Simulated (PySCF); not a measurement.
Gas-phase reaction: Si₂O₂ + 2 N = 2 SiN + 2 O

Computed with PySCF (xtb for GFN2) and rigid-rotor harmonic-oscillator thermochemistry at 1 bar. † marks an energy on the PBE0/def2-TZVP geometry and frequencies; other levels use their own. Open shells (unrestricted): N (multiplicity 4), SiN (multiplicity 2), O (multiplicity 3, electronic degeneracy 9); the rest are closed-shell singlets. GFN2 has no spin-polarisation term. Spin-orbit splitting is ignored; it lowers the true energy and changes the entropy of O. B3LYP is the form with VWN-RPA correlation. Si₂O₂: computed as isolated molecules; such fragments, hydroxides, amides, oligomers or adducts are transient or little studied in the gas. The harmonic model lacks anharmonicity and excited electronic states, which grow with temperature; levels with a mode under 35 cm⁻¹ are left out.

ΔH° and ΔS° at 298 K: B3LYP/def2-TZVP† 872 kJ, 179 J/K; BLYP/def2-TZVP† 808 kJ, 179 J/K; GFN2-xTB 685 kJ, 174 J/K; M06-2X/def2-TZVP† 973 kJ, 179 J/K; PBE/def2-TZVP† 854 kJ, 179 J/K; PBE0/def2-SVP† 884 kJ, 179 J/K.

With the heat capacities included, give log10 K (1 bar) at 600, 1400, 1600, 1800, 2500 K from B3LYP/def2-TZVP†, BLYP/def2-TZVP†, GFN2-xTB, M06-2X/def2-TZVP†, PBE/def2-TZVP†, PBE0/def2-SVP†.


```
T (K)  B3LYP/def2-TZVP†  BLYP/def2-TZVP†  GFN2-xTB  M06-2X/def2-TZVP†  PBE/def2-TZVP†  PBE0/def2-SVP†
-----  ----------------  ---------------  --------  -----------------  --------------  --------------
600               -66.5            -61.0     -50.6              -75.3           -65.0           -67.6
1400              -23.3            -21.0     -16.8              -27.1           -22.7           -23.8
1600              -19.3            -17.3     -13.7              -22.6           -18.7           -19.7
1800              -16.2            -14.4     -11.3              -19.1           -15.7           -16.5
2500               -9.2             -7.9      -5.8              -11.3            -8.9            -9.5
```
